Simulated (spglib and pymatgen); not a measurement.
Space group C2/m (No. 12); a = 13.811 Å, b = 11.855 Å, c = 6.697 Å, α = γ = 90.00°, β = 90.91°

| atom | site | symmetry | x | y | z |
|---|---|---|---|---|---|
| In | 8j | 1 | 0.3444 | 0.2244 | 0.3856 |
| In | 4i | m | 0.0352 | 0.5000 | 0.2826 |
| In | 8j | 1 | 0.0688 | 0.2259 | 0.1968 |
| In | 4i | m | 0.2369 | 0.0000 | 0.0654 |
| In | 4i | m | 0.1659 | 0.0000 | 0.4992 |
| Cu | 8j | 1 | 0.3933 | 0.3891 | 0.1523 |
| Cu | 8j | 1 | 0.4055 | 0.1125 | 0.0602 |
| Cu | 4h | 2 | 0.5000 | 0.3882 | 0.5000 |
| Cu | 8j | 1 | 0.2051 | 0.3869 | 0.2753 |
| Cu | 4i | m | 0.0489 | 0.0000 | 0.1669 |
| Cu | 4e | -1 | 0.2500 | 0.2500 | 0.0000 |
| Cu | 4i | m | 0.3507 | 0.0000 | 0.3917 |

**Question.** Which reflections appear in the electron diffraction pattern down [1 -1 0]?

**Answer.** one of each Friedel pair, out to 0.63 1/Å (kinematic intensities, thin crystal, no double diffraction; above 0.5 % of the strongest):

```csv
hkl,g (1/Å),d (Å),I (%)
2 2 -1,0.267,3.752,0.5
221,0.269,3.716,0.9
1 1 -2,0.318,3.148,2.3
330,0.334,2.998,13
331,0.367,2.726,14
2 2 -2,0.371,2.699,8.7
222,0.374,2.673,4.5
440,0.445,2.249,0.5
3 3 -2,0.445,2.245,0.7
003,0.448,2.232,1.2
1 1 -3,0.460,2.172,0.7
113,0.463,2.161,39
4 4 -1,0.468,2.138,100
2 2 -3,0.498,2.008,8.7
5 5 -2,0.628,1.592,4.2
```

Structure: Materials Project mp-646039, relaxed with DFT. (spglib and pymatgen; tolerance 0.01 Å.)
